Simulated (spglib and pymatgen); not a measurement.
Total pair distribution g(r) of the ideal crystal, all pairs weighted alike, broadened by a Gaussian of σ = 0.08 Å:

```json
[
 {"r (Å)": "1.1", "g(r)": "0.00"},
 {"r (Å)": "1.2", "g(r)": "0.01"},
 {"r (Å)": "1.3", "g(r)": "0.19"},
 {"r (Å)": "1.4", "g(r)": "1.35"},
 {"r (Å)": "1.5", "g(r)": "2.77"},
 {"r (Å)": "1.6", "g(r)": "2.25"},
 {"r (Å)": "1.7", "g(r)": "0.64"},
 {"r (Å)": "1.8", "g(r)": "0.07"},
 {"r (Å)": "1.9", "g(r)": "0.21"},
 {"r (Å)": "2.0", "g(r)": "0.65"},
 {"r (Å)": "2.1", "g(r)": "0.99"},
 {"r (Å)": "2.2", "g(r)": "0.81"},
 {"r (Å)": "2.3", "g(r)": "0.32"},
 {"r (Å)": "2.4", "g(r)": "0.97"},
 {"r (Å)": "2.5", "g(r)": "1.86"},
 {"r (Å)": "2.6", "g(r)": "0.99"},
 {"r (Å)": "2.7", "g(r)": "0.21"},
 {"r (Å)": "2.8", "g(r)": "0.40"},
 {"r (Å)": "2.9", "g(r)": "0.82"},
 {"r (Å)": "3.0", "g(r)": "1.02"},
 {"r (Å)": "3.1", "g(r)": "0.85"},
 {"r (Å)": "3.2", "g(r)": "0.98"},
 {"r (Å)": "3.3", "g(r)": "1.35"},
 {"r (Å)": "3.4", "g(r)": "1.38"},
 {"r (Å)": "3.5", "g(r)": "1.15"},
 {"r (Å)": "3.6", "g(r)": "0.90"},
 {"r (Å)": "3.7", "g(r)": "0.97"},
 {"r (Å)": "3.8", "g(r)": "1.07"},
 {"r (Å)": "3.9", "g(r)": "1.09"},
 {"r (Å)": "4.0", "g(r)": "1.33"},
 {"r (Å)": "4.1", "g(r)": "1.02"},
 {"r (Å)": "4.2", "g(r)": "0.98"},
 {"r (Å)": "4.3", "g(r)": "1.10"},
 {"r (Å)": "4.4", "g(r)": "1.03"},
 {"r (Å)": "4.5", "g(r)": "0.92"},
 {"r (Å)": "4.6", "g(r)": "1.03"},
 {"r (Å)": "4.7", "g(r)": "0.99"},
 {"r (Å)": "4.8", "g(r)": "0.87"},
 {"r (Å)": "4.9", "g(r)": "0.96"},
 {"r (Å)": "5.0", "g(r)": "0.95"},
 {"r (Å)": "5.1", "g(r)": "0.86"},
 {"r (Å)": "5.2", "g(r)": "1.00"},
 {"r (Å)": "5.3", "g(r)": "1.32"},
 {"r (Å)": "5.4", "g(r)": "1.24"},
 {"r (Å)": "5.5", "g(r)": "0.98"},
 {"r (Å)": "5.6", "g(r)": "0.95"},
 {"r (Å)": "5.7", "g(r)": "0.94"},
 {"r (Å)": "5.8", "g(r)": "0.84"},
 {"r (Å)": "5.9", "g(r)": "0.73"},
 {"r (Å)": "6.0", "g(r)": "0.74"}
]
```

Q: Pick the candidate that matches the pair distribution.
A. PrPO4, I4₁/amd, origin choice 1 (No. 141), a = b = 7.1445 Å, c = 6.2565 Å, α = β = γ = 90.00°
B. Li(FeP)2, I4/mmm (No. 139), a = b = 3.7622 Å, c = 9.0453 Å, α = β = γ = 90.00°
C. Fe(PO3)2, C2/c (No. 15), a = 11.9753 Å, b = 8.2835 Å, c = 9.9856 Å, α = γ = 90.00°, β = 119.12°
D. Zr6P2O, C2/m (No. 12), a = 10.8161 Å, b = 3.5321 Å, c = 8.3780 Å, α = γ = 90.00°, β = 91.96°

A: C, Fe(PO3)2, C2/c (No. 15), a = 11.9753 Å, b = 8.2835 Å, c = 9.9856 Å, α = γ = 90.00°, β = 119.12°

Other candidates: Zr6P2O, DFT-relaxed, Materials Project mp-1215342; PrPO4, DFT-relaxed, Materials Project mp-1102008; Li(FeP)2, DFT-relaxed, Materials Project mp-758741.

Coordinates from mp-649683 of the Materials Project (computed, not measured). By spglib and pymatgen, symprec 0.01 Å.
